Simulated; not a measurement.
Checking a run of the unnamed code on ZnCo3 (I4/mmm, 4 atoms in the cell). The aim is a self-consistent single point with DFT, PBEsol, plane waves, default PAW files made with PBE.

Cell that was meant: a = 4.3836 Å, b = 4.3836 Å, c = 4.3836 Å, α = 131.93°, β = 131.93°, γ = 70.33°.

Part of the input:

Input for the unnamed code:
```yaml
basis:
  ecutwfc: 420.0
kpoints:
  mp_grid: { grid: [1, 1, 1] }
hamiltonian:
  xc: pbesol
  pseudopotentials: { kind: paw }
```

The program printed (abridged):

```
WARN dft: RAYON_NUM_THREADS=1 ignored (pool sized by the plan → 1); use --threads N
Pseudopotentials: kind: paw
   [... lines left out ...]
PAW frozen core: Co, regenerated for the run's functional, and the local potential with it
Initial density: superposition of atomic densities (chi_scale 0.1, normalization cell)
Starting moments: Σ|m| = 9 μB on 3 of 4 sites
Initial wavefunctions: pseudopotential atomic-orbital guess
Eigensolver: davidson
Functional: x = pbesol(κ = 0.804, μ = 0.12345679012345678), c = pbesol(β = 0.046)
SCF iter   1: F=—  HF=-18554.088842 eV  |F-HF|=—  |Δ(HF+E_count)|=         —  Δρ=1.64e-1 (↑1.64e-1 ↓1.21e-1)  dr2=4.51e0  dr2_m=7.19e0  M=5.000 μB ∫|m|=5.471 μB  β_m=0.30  ethr=3.10e-3  ⟨swp⟩=9.5  Hψ=330  notcnv=0
Mixer restart at iter 1: flushing history
all-band conjugate gradients solve this SCF's bands
preconditioner: auto → Kerker (q_TF=auto, 2.878 Å⁻¹)
   [... lines left out ...]
SCF iter  16: F=—  HF=-18557.058462 eV  |F-HF|=—  |Δ(HF+E_count)|=   1.22e-8  Δρ=1.42e-5 (↑4.43e-6 ↓1.42e-5)  dr2=7.27e-8  dr2_m=1.52e-8  M=4.684 μB ∫|m|=4.751 μB  β_m=0.95  ethr=3.66e-10  ⟨swp⟩=2.0  Hψ=104  notcnv=0  defer=2
SCF iter  17: F=-18557.058462 eV  HF=-18557.058462 eV  |F-HF|=2.45e-8  |Δ(HF+E_count)|=   5.33e-9  Δρ=8.02e-6 (↑2.84e-6 ↓8.02e-6)  dr2=2.82e-8  dr2_m=4.77e-9  M=4.684 μB ∫|m|=4.751 μB  ethr=1.15e-10  ⟨swp⟩=7.0  Hψ=358  notcnv=0
SCF 1 converged in 17 iterations: F = -18557.058462 eV  dr2 = 2.82e-8
no probe read this state for a lower one beside it …
Magnetization: 4.6836 μB (33.8418 up, 29.1582 down)
Absolute magnetization: 4.7537 μB (∫|ρ↑−ρ↓|, with the PAW one-centre terms)
Spin contamination: 0.0191 ħ² per cell (⟨S²⟩ above its minimum at these occupations)
Per-site moments (μB) at R_I (Å): [(0.13443524353147704, 1.0414868830196005), (1.600239205741261, 1.0414868830196002), (1.6002392057412613, 1.0414868830196002), (0.9738386094389708, 1.0414868830196005)]
Free energy (F): -18557.058462 eV
   [... lines left out ...]
Fermi energy:    18.073869 eV
   [... lines left out ...]
   [... zero for the other atoms too ...]
--- Stress (GPa, compression-positive) ---
      -20.852966      -0.000000       0.000000
       -0.000000     -20.852966      -0.000000
        0.000000       0.000000      17.596250
  P = ⅓ Tr σ = -8.0366 GPa (-80.366 kbar)
  The stress holds the Pulay correction. Without it, at fixed plane waves, as pw.x and ABINIT print it: P = -8.2340 GPa
```

### Question
Can these results be used? Check the input.

### Answer
The run is not sound. The fault is a single k-point for a small metallic cell. One k-point cannot sample the Fermi surface of a small cell. To fix it, use a converged k-point mesh. The run converged in 17 iterations without an error; against the sound input the free energy rises by 665 meV/atom, the pressure goes from -7.30 to -8.04 GPa and the size of the net moment hardly changes (1.14 to 1.17 μB/atom).

The sound input it was made from differs as follows (other fixes are possible):
```diff
-  mp_grid: { grid: [1, 1, 1] }
+  mp_grid: { grid: [7, 7, 7] }
```

With that input, the run converged in 16 iterations: free energy E − TS (on the zero of these files) -18559.7199 eV; Fermi level (on the code's own zero) 16.83 eV; pressure -7.30 GPa; size of the cell's spin moment 4.57 μB (DFT, PBEsol, plane waves, default PAW files made with PBE).

On the sound input: the starting cell comes from a database of computed structures (which also holds hypothetical and non-ambient phases and stackings), without a prior relaxation at this level. The magnetic order is the one reached from the typed start; others were not searched systematically. With a pressure of about -7 GPa the cell is away from its equilibrium volume at this level. The unnamed code's pressure includes its estimate of the finite-basis (Pulay) stress.
